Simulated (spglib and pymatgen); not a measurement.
Space group Immm (No. 71); a = 4.1705 Å, b = 6.6076 Å, c = 13.8411 Å, α = 90.00°, β = 90.00°, γ = 90.00°

```
atom  site  symmetry       x       y       z
----  ----  --------  ------  ------  ------
Dy      4i       mm2  0.0000  0.0000  0.1307
Dy      2d       mmm  0.0000  0.5000  0.0000
Cu      8l       m..  0.0000  0.1889  0.3312
Ge      4j       mm2  0.0000  0.5000  0.2166
Ge      4h       m2m  0.5000  0.1911  0.0000
```

Problem. Decompose the zone-centre vibrations into irreducible representations and say which are IR or Raman active.

Solution. Point group mmm, 11 atoms in the primitive cell, 33 modes. Γ = 5Ag + 2B1g + 3B2g + 5B3g + Au + 6B1u + 6B2u + 5B3u. Acoustic: B1u + B2u + B3u. IR active: 5B1u + 5B2u + 4B3u. Raman active: 5Ag + 2B1g + 3B2g + 5B3g. Silent: Au. (Labels as in phonopy's character tables, standard setting.)

Coordinates from mp-22039 of the Materials Project (computed, not measured). (spglib and pymatgen; tolerance 0.01 Å.)
